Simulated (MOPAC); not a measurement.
MOPAC input (PM3):

```
PM3 1SCF CHARGE=1 GEO-OK AUX(PRECISION=9) THREADS=1
H2Al

Al    0.08743083 1    0.01634629 1    0.06463959 1
H    -0.35206385 1   -1.45883506 1   -0.37059039 1
H    -0.78453698 1    1.24633333 1   -0.46972425 1
```

### Question
What heat of formation does the run end on, and which ionisation energy by Koopmans theorem?

### Answer
288.05 kcal/mol; 16.40 eV.
